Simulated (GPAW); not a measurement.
# 1T-CdClI monolayer in an electric field

Wanted: the out-of-plane polarisability of 1T-CdClI monolayer.

Method: GPAW, PAW setups; layer in a repeated cell with vacuum, relaxation of atoms and in-plane cell, in the first sound run; inputs show where later runs differ, in GPAW 26.7.0.

Report form: the programs' logs are mostly left out.

### 1. Set-up

The cell holds 3 atoms: 1 I, 1 Cd and 1 Cl. Cell: a = 4.120 Å, b = 4.120 Å, c = 16.329 Å, α = 90.0°, β = 90.0°, γ = 120.0°. Vacuum lies along c.

Structure file:

```
I Cd Cl
1.0
     4.12000    0.00000    0.00000
    -2.06000    3.56802    0.00000
     0.00000    0.00000   16.32940
I Cd Cl
1 1 1
Direct
  0.66667 0.33333 0.42867
  0.00000 0.00000 0.51655
  0.33333 0.66667 0.57133
```

### 2. Relaxing the atoms

Forces are removed first; all later runs use this geometry.

run.py reads:

```python
import json
import numpy as np
from ase import Atoms
from ase.filters import FrechetCellFilter
from ase.optimize import BFGS
from gpaw import GPAW, PW

slab = Atoms(
    ['I', 'Cd', 'Cl'],
    positions=[
        [2.06000, 1.18934, 7.00000],
        [0.00000, 0.00000, 8.43497],
        [-0.00000, 2.37868, 9.32940]],
    cell=[[4.12, 0.0, 0.0], [-2.06, 3.56802, 0.0], [0.0, 0.0, 16.3294]],
    pbc=[True, True, True])

slab.calc = GPAW(mode=PW(600), xc='PBE', kpts={'size': (9, 9, 1), 'gamma': True},
                 occupations={'name': 'fermi-dirac', 'width': 0.05}, nbands='160%',
                 convergence={'density': 1e-05}, maxiter=200,
                 symmetry={'tolerance': 1e-3}, txt='slab.txt')
result = {}
# The in-plane cell is free; stress needs a cell that repeats along all three vectors
path = []
opt = BFGS(FrechetCellFilter(slab, mask=[1, 1, 0, 0, 0, 1]), maxstep=0.2)
opt.attach(lambda: path.append((slab.get_potential_energy(), slab.positions.tolist(), slab.get_forces().tolist())))
result['relaxed'] = bool(opt.run(fmax=0.02, steps=45))
result['path'] = path
result['cell'] = slab.cell.tolist()
print('in-plane lattice', slab.cell.cellpar().round(4)[[0, 1, 5]])
energy = slab.get_potential_energy()
fermi = slab.calc.get_fermi_level()
v = slab.calc.get_electrostatic_potential().mean((0, 1)) - fermi
n = slab.calc.get_pseudo_density().mean((0, 1))
L = slab.cell[2, 2]
z = np.arange(len(v)) * L / len(v)
low, high = slab.positions[:, 2].min(), slab.positions[:, 2].max()
below, above = np.interp([low - 4.8, high + 4.8], z, v)
slopes = [np.interp(x, z, np.gradient(v, z)) for x in (low - 4.8, high + 4.8)]
eps = np.array([[slab.calc.get_eigenvalues(k, s) for k in range(len(slab.calc.get_ibz_k_points()))]
                for s in range(slab.calc.get_number_of_spins())]) - fermi
top, bottom = eps[eps < 0].max(), eps[eps > 0].min()
dipole = slab.get_dipole_moment()[2]
print(f'energy {energy:.4f} eV, Fermi level {fermi:.4f} eV, dipole {dipole:.5f} e A')
print(f'potential 4.8 A off the faces, from the Fermi level: lower {below:.4f} eV, upper {above:.4f} eV')
print(f'slope of the potential there: lower {slopes[0]:.5f}, upper {slopes[1]:.5f} eV/A')
print(f'nearest levels on the mesh: {top:.4f} and {bottom:.4f} eV')
print('magnetic moment', round(slab.get_magnetic_moment(), 3))
result.update(energy=energy, fermi=fermi, dipole=dipole, below=below, above=above, slopes=slopes, edges=[top, bottom],
              z=z.tolist(), v=v.tolist(), n=n.tolist(), positions=slab.positions.tolist(),
              forces=slab.get_forces(apply_constraint=False).tolist(), moments=slab.get_magnetic_moments().tolist())
json.dump(result, open('result.json', 'w'))
```

On the command line:

```console
$ OMP_NUM_THREADS=1 OPENBLAS_NUM_THREADS=1 python run.py
```

Run time: 9.4 min. Hardware: 1 thread of Arm Neoverse V1, shared host; peak memory 0.39 GiB.

Numbers from this step:

```
dipole along the normal                    : -0.05551 e·Å
levels nearest the Fermi level on the mesh : -1.298, 1.119 eV from the Fermi level
```

Table of electrostatic potential energy of an electron (without an applied field's), less the Fermi level, planar mean by z:

z (Å), electrostatic potential energy of an electron (without an applied field's), less the Fermi level, planar mean (eV) and a bar from the least value:
```
        0        5.1 ##############################
        1        5.0 ##############################
        2        5.0 #############################
        3        5.0 #############################
        4        4.9 #############################
        5        4.4 ############################
        6       -3.0 #############
        7       -9.1 
        8       -5.8 #######
        9       -4.0 ###########
       10       -5.9 #######
       11        4.8 #############################
       12        5.2 ##############################
       13        5.2 ##############################
       14        5.2 ##############################
       15        5.1 ##############################
       16        5.1 ##############################
```

The pseudo valence density, planar mean by z:

z (Å), pseudo valence density, planar mean (e/Å³) and a bar:
```
        3      0.000 
        4      0.001 
        5      0.022 #
        6      0.238 ################
        7      0.271 ##################
        8      0.446 ##############################
        9      0.382 ##########################
       10      0.319 #####################
       11      0.031 ##
       12      0.001 
       13      0.000
```

The relaxation lowered the energy of the cell by 0.977 eV (energies extrapolated to zero smearing; the optimiser's log prints free energies). The largest force left on a free atom is 0.0028 eV/Å.

### 3. The slab's potential

The work function is the vacuum plateau of the electrostatic potential less the Fermi level; a dipole layer lets the two faces have plateaus of their own.

This step: GPAW, PAW setups; slab in vacuum (GPAW 26.7.0).

The cell differs from the one that the last finished run ended in (c 16.329 → 17.130 Å).

Changes to run.py since step 2:

```diff
@@ -3,4 +3,2 @@
 from ase import Atoms
-from ase.filters import FrechetCellFilter
-from ase.optimize import BFGS
 from gpaw import GPAW, PW
@@ -10,21 +8,14 @@
     positions=[
-        [2.06000, 1.18934, 7.00000],
-        [0.00000, 0.00000, 8.43497],
-        [-0.00000, 2.37868, 9.32940]],
-    cell=[[4.12, 0.0, 0.0], [-2.06, 3.56802, 0.0], [0.0, 0.0, 16.3294]],
-    pbc=[True, True, True])
+        [2.06808, 1.19400, 7.00000],
+        [-0.00000, 0.00000, 8.78542],
+        [-0.00000, 2.38801, 10.12952]],
+    cell=[[4.13616, -0.0, 0.0], [-2.06808, 3.58201, 0.0], [0.0, 0.0, 17.1295]],
+    pbc=[True, True, False])
 
-slab.calc = GPAW(mode=PW(600), xc='PBE', kpts={'size': (9, 9, 1), 'gamma': True},
+slab.calc = GPAW(mode=PW(400), xc='PBE', kpts={'size': (9, 9, 1), 'gamma': True},
                  occupations={'name': 'fermi-dirac', 'width': 0.05}, nbands='160%',
                  convergence={'density': 1e-05}, maxiter=200,
+                 poissonsolver={'dipolelayer': 'xy'},
                  symmetry={'tolerance': 1e-3}, txt='slab.txt')
 result = {}
-# The in-plane cell is free; stress needs a cell that repeats along all three vectors
-path = []
-opt = BFGS(FrechetCellFilter(slab, mask=[1, 1, 0, 0, 0, 1]), maxstep=0.2)
-opt.attach(lambda: path.append((slab.get_potential_energy(), slab.positions.tolist(), slab.get_forces().tolist())))
-result['relaxed'] = bool(opt.run(fmax=0.02, steps=45))
-result['path'] = path
-result['cell'] = slab.cell.tolist()
-print('in-plane lattice', slab.cell.cellpar().round(4)[[0, 1, 5]])
 energy = slab.get_potential_energy()
```

The job ended after 18 s (1 thread; peak memory 0.2 GiB).

This step gave:

```
dipole along the normal                    : -0.03977 e·Å
levels nearest the Fermi level on the mesh : -1.355, 1.070 eV from the Fermi level
upper work function                        : 5.292 eV
lower work function                        : 4.805 eV
upper ionisation energy                    : 6.647 eV
```

The electrostatic potential energy of an electron (without an applied field's), less the Fermi level, planar mean by z:

```tsv
z (Å)	electrostatic potential energy of an electron (without an applied field's), less the Fermi level, planar mean (eV)
0.0	5.05
0.5	4.81
1.0	4.81
1.5	4.81
2.0	4.81
2.5	4.81
3.0	4.81
3.5	4.80
4.0	4.80
4.5	4.77
5.0	4.66
5.5	4.17
6.0	2.07
6.5	-5.53
7.0	-14.7
7.5	-6.63
8.0	-2.10
8.5	-7.63
9.0	-8.74
9.5	-3.64
10.0	-9.36
10.5	-3.14
11.0	3.52
11.5	4.96
12.0	5.23
12.5	5.28
13.0	5.29
13.5	5.29
14.0	5.29
14.5	5.29
15.0	5.29
15.5	5.29
16.0	5.29
16.5	5.29
17.0	5.14
```

The pseudo valence density, planar mean by z:

```tsv
z (Å)	pseudo valence density, planar mean (e/Å³)
0.00	0
0.43	0
0.86	0
1.28	0
1.93	0
2.36	2.6e-6
2.78	9.3e-6
3.21	3.3e-5
3.64	1.2e-4
4.07	4.3e-4
4.50	0.00154
4.92	0.00554
5.57	0.0370
6.00	0.117
6.42	0.251
6.85	0.157
7.28	0.233
7.71	0.280
8.14	0.290
8.78	0.819
9.21	0.465
9.64	0.373
10.06	0.321
10.49	0.308
10.92	0.132
11.35	0.0339
11.99	0.00393
12.42	9.5e-4
12.85	2.4e-4
13.28	6.1e-5
13.70	1.6e-5
14.13	5.1e-6
14.56	2.3e-6
14.99	1.4e-6
15.63	0
16.06	0
16.49	0
16.92	0
```

The layer is gapped, so the Fermi level lies somewhere inside the gap, set by smearing and numerics, and these work functions are no property of the material; the band edges below the vacuum level are. The potential is flat to 1.4e-4 eV/Å where it is read, so the vacuum is wide enough.

### 4. In a field

A uniform field along the normal polarises the slab; the atoms stay fixed, so this is the electronic response alone.

Changes to run.py since step 3:

```diff
@@ -4,2 +4,3 @@
 from gpaw import GPAW, PW
+from gpaw.external import ConstantElectricField
 
@@ -18,2 +19,3 @@
                  poissonsolver={'dipolelayer': 'xy'},
+                 external=ConstantElectricField(-0.2, [0, 0, 1]),
                  symmetry={'tolerance': 1e-3}, txt='slab.txt')
```

The job ended after 51 s (1 thread; peak memory 0.3 GiB).

Numbers from this step:

| Item | Value |
| --- | --- |
| dipole along the normal | -0.1158 e·Å |
| levels nearest the Fermi level on the mesh | -1.380, 0.9930 eV from the Fermi level |
| potential below the slab, the applied field's own ramp left out | 4.229 eV from the Fermi level |
| potential above the slab, the applied field's own ramp left out | 5.644 eV from the Fermi level |

Table of electrostatic potential energy of an electron (without an applied field's), less the Fermi level, planar mean by z:

```tsv
z (Å)	electrostatic potential energy of an electron (without an applied field's), less the Fermi level, planar mean (eV)
0.0	4.94
0.5	4.23
1.0	4.23
1.5	4.23
2.0	4.23
2.5	4.23
3.0	4.23
3.5	4.23
4.0	4.22
4.5	4.20
5.0	4.10
5.5	3.63
6.0	1.57
6.5	-5.96
7.0	-15.0
7.5	-6.88
8.0	-2.25
8.5	-7.70
9.0	-8.73
9.5	-3.55
10.0	-9.19
10.5	-2.89
11.0	3.82
11.5	5.29
12.0	5.57
12.5	5.63
13.0	5.64
13.5	5.64
14.0	5.64
14.5	5.64
15.0	5.64
15.5	5.64
16.0	5.64
16.5	5.64
17.0	5.20
```

Force by atom:

```tsv
atom	x (eV/Å)	y (eV/Å)	z (eV/Å)	size
I1	0.0000	0.0000	0.0239	0.0239
Cd2	0.0000	0.0000	-0.0755	0.0755
Cl3	0.0000	0.0000	0.0512	0.0512
```

The dipole is now -0.116 e Å, against -0.040 in the run without a field.

### 5. Field on

Changes to run.py since step 4:

```diff
@@ -19,3 +19,3 @@
                  poissonsolver={'dipolelayer': 'xy'},
-                 external=ConstantElectricField(-0.2, [0, 0, 1]),
+                 external=ConstantElectricField(-0.1, [0, 0, 1]),
                  symmetry={'tolerance': 1e-3}, txt='slab.txt')
```

The job ended after 50 s (1 thread; peak memory 0.3 GiB).

This step gave:

```
dipole along the normal                                         : -0.07785 e·Å
levels nearest the Fermi level on the mesh                      : -1.413, 0.9861 eV from the Fermi level
potential below the slab, the applied field's own ramp left out : 4.471 eV from the Fermi level
potential above the slab, the applied field's own ramp left out : 5.422 eV from the Fermi level
```

Electrostatic potential energy of an electron (without an applied field's), less the Fermi level, planar mean against z:

z (Å), electrostatic potential energy of an electron (without an applied field's), less the Fermi level, planar mean (eV) and a bar from the least value:
```
        0        4.9 #############################
        1        4.5 #############################
        2        4.5 #############################
        3        4.5 #############################
        4        4.5 #############################
        5        4.3 ############################
        6        1.8 #########################
        7      -14.9 
        8       -2.2 ###################
        9       -8.8 #########
       10       -9.3 ########
       11        3.6 ###########################
       12        5.4 ##############################
       13        5.4 ##############################
       14        5.4 ##############################
       15        5.4 ##############################
       16        5.4 ##############################
       17        5.1 ##############################
```

The dipole is now -0.0779 e Å, against -0.040 in the run without a field.

### 6. Field on

Changes to run.py since step 5:

```diff
@@ -19,3 +19,3 @@
                  poissonsolver={'dipolelayer': 'xy'},
-                 external=ConstantElectricField(-0.1, [0, 0, 1]),
+                 external=ConstantElectricField(-0.05, [0, 0, 1]),
                  symmetry={'tolerance': 1e-3}, txt='slab.txt')
```

The job ended after 50 s (1 thread; peak memory 0.29 GiB).

The electrostatic potential energy of an electron (without an applied field's), less the Fermi level, planar mean by z:

```tsv
z (Å)	electrostatic potential energy of an electron (without an applied field's), less the Fermi level, planar mean (eV)
0.0	4.98
0.5	4.62
1.0	4.62
1.5	4.62
2.0	4.62
2.5	4.62
3.0	4.62
3.5	4.62
4.0	4.61
4.5	4.59
5.0	4.48
5.5	3.99
6.0	1.91
6.5	-5.68
7.0	-14.8
7.5	-6.74
8.0	-2.18
8.5	-7.69
9.0	-8.78
9.5	-3.66
10.0	-9.36
10.5	-3.12
11.0	3.55
11.5	5.00
12.0	5.27
12.5	5.32
13.0	5.33
13.5	5.34
14.0	5.34
14.5	5.34
15.0	5.34
15.5	5.34
16.0	5.34
16.5	5.34
17.0	5.11
```

### 7. In a field

Changes to run.py since step 6:

```diff
@@ -19,3 +19,3 @@
                  poissonsolver={'dipolelayer': 'xy'},
-                 external=ConstantElectricField(-0.05, [0, 0, 1]),
+                 external=ConstantElectricField(0.05, [0, 0, 1]),
                  symmetry={'tolerance': 1e-3}, txt='slab.txt')
```

Run time: 50 s. Hardware: 1 thread; peak memory 0.3 GiB.

### 8. In a field

Changes to run.py since step 7:

```diff
@@ -19,3 +19,3 @@
                  poissonsolver={'dipolelayer': 'xy'},
-                 external=ConstantElectricField(0.05, [0, 0, 1]),
+                 external=ConstantElectricField(0.1, [0, 0, 1]),
                  symmetry={'tolerance': 1e-3}, txt='slab.txt')
```

It took 50 s on 1 thread; peak memory 0.29 GiB.

Electrostatic potential energy of an electron (without an applied field's), less the Fermi level, planar mean against z:

z (Å), electrostatic potential energy of an electron (without an applied field's), less the Fermi level, planar mean (eV) and a bar from the least value:
```
      0.0        5.0 ##############################
      0.5        5.0 ##############################
      1.0        5.0 ##############################
      1.5        5.0 ##############################
      2.0        5.0 ##############################
      2.5        5.0 ##############################
      3.0        5.0 ##############################
      3.5        5.0 ##############################
      4.0        5.0 ##############################
      4.5        5.0 ##############################
      5.0        4.9 ##############################
      5.5        4.4 #############################
      6.0        2.3 ##########################
      6.5       -5.4 ##############
      7.0      -14.6 
      7.5       -6.6 ############
      8.0       -2.1 ###################
      8.5       -7.7 ###########
      9.0       -8.8 #########
      9.5       -3.8 #################
     10.0       -9.5 ########
     10.5       -3.3 #################
     11.0        3.3 ###########################
     11.5        4.7 #############################
     12.0        5.0 ##############################
     12.5        5.0 ##############################
     13.0        5.0 ##############################
     13.5        5.0 ##############################
     14.0        5.0 ##############################
     14.5        5.0 ##############################
     15.0        5.0 ##############################
     15.5        5.0 ##############################
     16.0        5.0 ##############################
     16.5        5.0 ##############################
     17.0        5.0 ##############################
```

The dipole is now -0.00183 e Å, against -0.040 in the run without a field.

### 9. Field on

Changes to run.py since step 8:

```diff
@@ -19,3 +19,3 @@
                  poissonsolver={'dipolelayer': 'xy'},
-                 external=ConstantElectricField(0.1, [0, 0, 1]),
+                 external=ConstantElectricField(0.2, [0, 0, 1]),
                  symmetry={'tolerance': 1e-3}, txt='slab.txt')
```

Run time: 50 s. Hardware: 1 thread; peak memory 0.3 GiB.

Electrostatic potential energy of an electron (without an applied field's), less the Fermi level, planar mean against z:

```tsv
z (Å)	electrostatic potential energy of an electron (without an applied field's), less the Fermi level, planar mean (eV)
0.0	5.11
0.5	5.33
1.0	5.33
1.5	5.33
2.0	5.33
2.5	5.33
3.0	5.33
3.5	5.33
4.0	5.32
4.5	5.29
5.0	5.17
5.5	4.66
6.0	2.52
6.5	-5.16
7.0	-14.4
7.5	-6.45
8.0	-2.01
8.5	-7.62
9.0	-8.81
9.5	-3.78
10.0	-9.59
10.5	-3.44
11.0	3.16
11.5	4.57
12.0	4.83
12.5	4.88
13.0	4.88
13.5	4.89
14.0	4.89
14.5	4.89
15.0	4.89
15.5	4.89
16.0	4.89
16.5	4.89
17.0	5.02
```

The dipole is now 0.0362 e Å, against -0.040 in the run without a field.

### 10. Field on

Changes to run.py since step 9:

```diff
@@ -19,3 +19,3 @@
                  poissonsolver={'dipolelayer': 'xy'},
-                 external=ConstantElectricField(0.2, [0, 0, 1]),
+                 external=ConstantElectricField(0.3, [0, 0, 1]),
                  symmetry={'tolerance': 1e-3}, txt='slab.txt')
```

The job ended after 50 s (1 thread; peak memory 0.3 GiB).

The dipole is now 0.0744 e Å, against -0.040 in the run without a field.

### 11. The series

The members are put on one axis.

This step: induced dipole against applied field (GPAW 26.7.0).

The dipole along the normal by field:

```tsv
field (V/Å)	dipole along the normal (e·Å)
-0.200	-0.116
-0.100	-0.0779
-0.050	-0.0589
0.000	-0.0398
0.050	-0.0208
0.100	-0.00183
0.200	0.0362
0.300	0.0744
```

### 12. Summary of results

- work function, upper and lower face (Fermi level placed in the gap by the smearing): 5.292 and 4.805 eV
- ionisation energy from the upper face (highest filled level on the mesh): 6.65 eV
- electron affinity from the upper face (lowest empty Kohn-Sham level on the mesh): 4.22 eV
- dipole along the normal: -0.0398 e Å
- induced dipole per field: 0.380 e Å per V/Å
- out-of-plane polarisability per area, α/(ε0 A): 4.65 Å

The field induces 0.380 e Å per V/Å, a polarisable thickness α/(ε0 A) of 4.65 Å beside 3.13 Å between the outermost nuclei. A perfect conductor would give the distance between its two image planes; a dielectric of thickness t gives t(1 - 1/ε). The two faces differ by 0.49 eV, the step that the slab's dipole makes (e p/(ε0 A) gives 0.49 eV), so the dipole layer is needed. The levels nearest the Fermi level on the mesh lie 2.42 eV apart, so the slab is gapped there: the smearing puts the Fermi level inside the gap, and from either face the ionisation energy is the work function plus 1.4 eV. Both are Kohn-Sham levels on the mesh, and semilocal gaps are too small, so the affinity tends to come out too large and the ionisation energy too small. The induced dipole is linear in the field over this range. With elements this heavy, spin-orbit coupling can move band edges by tenths of an eV. The relaxation of atoms and cell ran in a fully periodic cell without the dipole layer, so the atoms of this polar layer felt a small spurious field. The layer's cell and atoms come from the relaxation; spin-orbit coupling and temperature are left out.

[Logs are printed without paths, hosts, clocks, repeated set-up lines and the standing remarks that a program may print on its own settings, such as how far it seeks lower states.]

[Hosts, paths, dates, database ids (printed as entryN), source tags and the programs' standing remarks are cut or masked in the printed files.]
